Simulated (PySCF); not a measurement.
Input for PySCF: R-M06-2X/def2-TZVPP on C2H6BBr (SMILES CCBBr), a point of a torsion scan.

```python
from pyscf import gto, dft

mol = gto.M(
    atom='''
    C    -0.65994884    0.85656194   -0.09781566
    C    -0.51542167   -0.66846090   -0.08923858
    B    -0.52523388   -1.40073815    1.30321930
    Br   -0.55649339   -0.47196639    2.91555770
    H    -0.08980225    1.31151753    0.70973410
    H    -1.70254601    1.13608321    0.04876913
    H    -0.32740267    1.27697608   -1.04351194
    H     0.44171274   -0.93126214   -0.56211843
    H    -1.26689809   -1.10819334   -0.75343920
    H    -0.48927879   -2.57291623    1.35433864
    ''',
    basis='def2-tzvpp',
    charge=0, spin=0, verbose=4, max_memory=1800)
mf = dft.RKS(mol, xc='m062x').density_fit(auxbasis='def2-universal-jkfit')
mf.grids.level = 4
mf.conv_tol = 1e-9
mf.max_cycle = 150
mf.kernel()
mf.dip_moment()
```

Predict the final total energy.

-2678.8801 hartree.
